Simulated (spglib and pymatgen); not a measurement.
## TiPd2: one structure

An unreduced description of a crystal follows.

```xyz
6
Lattice="0.0000 3.2748 0.0000 -1.6374 -1.6374 13.1647 1.6374 1.6374 4.3882" Properties=species:S:1:pos:R:3 pbc="T T T"
Pd     0.1872     0.8266    14.2538
Pd     0.1872     0.8266    11.5004
Pd     0.1872     0.8266     2.7240
Pd     0.1872     0.8266     5.4773
Ti    -1.4502    -0.8108    12.8771
Ti     0.1872     0.8266     8.4889
```

Problem. Reduce this cell to its standard setting and name the space group.

Solution. Tetragonal, point group 4/mmm, Pearson symbol tI6; the primitive cell holds 3 atoms. Sites, in one of the equivalent choices of origin:

Space group I4/mmm (No. 139); a = 3.275 Å, b = 3.275 Å, c = 8.776 Å, α = 90.00°, β = 90.00°, γ = 90.00°

| atom | site | symmetry | x | y | z |
|---|---|---|---|---|---|
| Ti | 2a | 4/mmm | 0.0000 | 0.0000 | 0.0000 |
| Pd | 4e | 4mm | 0.0000 | 0.0000 | 0.3431 |

The structure is the DFT-relaxed one (GGA, GGA+U or r2SCAN) of Materials Project entry mp-1018121. By spglib and pymatgen, symprec 0.01 Å.
